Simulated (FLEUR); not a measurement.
Variants of one calculation on BaRhO₃ (Pm-3m, 5 atoms in the cell)

```yaml
crystal:
  lattice:
    - [4.09445, 0.00000, 0.00000]
    - [0.00000, 4.09445, 0.00000]
    - [0.00000, 0.00000, 4.09445]
  atoms:
    - { symbol: Ba, position: [0.00000, 0.00000, 0.00000] }
    - { symbol: Rh, position: [0.50000, 0.50000, 0.50000], spin: 1.0 }
    - { symbol: O, position: [0.50000, 0.00000, 0.50000] }
    - { symbol: O, position: [0.00000, 0.50000, 0.50000] }
    - { symbol: O, position: [0.50000, 0.50000, 0.00000] }
```
(The spins are starting values, not results.)

Base run A: PBEsol, all-electron FLAPW (FLEUR), scalar-relativistic valence, self-consistent single point.

Its settings: Kmax = 4.6 1/bohr; GmaxXC = 16.1 1/bohr; xcFunctional = PBEs; jspins = 2; l_soc = F; mode = hist; fermiSmearingEnergy = 0.00499791 Htr; mesh (inpgen div1-3) = 4 4 4; inpgen gamma flag = true; Gmax = 16.1 1/bohr; numbands = 0; maxIterBroyd = 15; imix = Anderson; alpha = 0.05; precondParam = 0; minDistance = 1e-05 me/bohr^3; ctail = T; kcrel = 0; coretail_lmax = 0; theta = 0.

The starting cell comes from a database of computed structures (which also holds hypothetical and non-ambient phases and stackings), without a prior relaxation at this level. With one magnetic atom in the cell only a parallel order is possible. Values depend on the basis (sphere radii, cutoffs, local orbitals), which need not be converged.

ΔF is the free energy per atom less that of run A. 

Run A gave: size of the net moment (μB/atom) 0.14; k-points 10; basis size 770.

Runs:
- B: kpt_gamma: true → false
- C: Gmax: 16.1 1/bohr → 11.3 1/bohr; GmaxXC: 16.1 1/bohr → 11.3 1/bohr
- D: numbands: 0 → 86
- E: fermiSmearingEnergy: 0.00499791 Htr → 0.0293995 Htr
- F: gridPoints: {Ba: 925, Rh: 797, O: 451} → {Ba: 463, Rh: 399, O: 225}; logIncrement: {Ba: 0.014, Rh: 0.016, O: 0.023} → {Ba: 0.028, Rh: 0.032, O: 0.046}
- G: Kmax: 4.6 1/bohr → 4.4 1/bohr; Gmax: 16.1 1/bohr → 15.4 1/bohr; GmaxXC: 16.1 1/bohr → 15.4 1/bohr
- H: alpha: 0.05 → 0.1
- I: lnonsphr: {Ba: 8, Rh: 8, O: 4} → {Ba: 8, Rh: 8, O: 6}

**Question.** What does run E change against A?

**Answer.** The free energy drops by 569 meV/atom and the size of the net moment goes from 0.14 to 0.00 μB/atom.

**Question.** What does run G change against A?

**Answer.** The free energy goes up by 137 meV/atom and the size of the net moment moves little (0.14 to 0.13 μB/atom).

Runs B, E lost their moments and ended non-magnetic.

```json
[
 {"run": "A", "ΔF (meV/atom)": "0.00", "size of the net moment (μB/atom)": "0.14", "k-points": "10", "basis size": "770"},
 {"run": "B", "ΔF (meV/atom)": "24.0", "size of the net moment (μB/atom)": "0.00", "k-points": "4", "basis size": "772"},
 {"run": "C", "ΔF (meV/atom)": "0.71", "size of the net moment (μB/atom)": "0.14", "k-points": "10", "basis size": "770"},
 {"run": "D", "ΔF (meV/atom)": "0.00", "size of the net moment (μB/atom)": "0.14", "k-points": "10", "basis size": "770"},
 {"run": "E", "ΔF (meV/atom)": "-569.1", "size of the net moment (μB/atom)": "0.00", "k-points": "10", "basis size": "770"},
 {"run": "F", "ΔF (meV/atom)": "0.94", "size of the net moment (μB/atom)": "0.14", "k-points": "10", "basis size": "770"},
 {"run": "G", "ΔF (meV/atom)": "137.3", "size of the net moment (μB/atom)": "0.13", "k-points": "10", "basis size": "691"},
 {"run": "H", "ΔF (meV/atom)": "0.00", "size of the net moment (μB/atom)": "0.14", "k-points": "10", "basis size": "770"},
 {"run": "I", "ΔF (meV/atom)": "-0.21", "size of the net moment (μB/atom)": "0.14", "k-points": "10", "basis size": "770"}
]
```
